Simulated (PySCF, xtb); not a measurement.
Zn(Cl)(GeH3) (ClGeH₃Zn), SMILES [Cl][Zn][GeH3].

Harmonic wavenumbers (cm⁻¹) from xtb with GFN2-xTB at its own minimum, in rising order: 26, 26, 183, 313, 378, 379, 812, 887, 888, 1986, 2058, 2060.

What does B3LYP-D3(BJ)/def2-SVP in PySCF 2.14.0 give at its own minimum? (Estimate from the structure and the level; the computed values follow.)

78, 78, 218, 422, 422, 432, 793, 887, 887, 2108, 2117, 2117. Paired by order, the mean absolute difference is 50 cm⁻¹ and the zero-point energies are 14.3 and 15.1 kcal/mol.
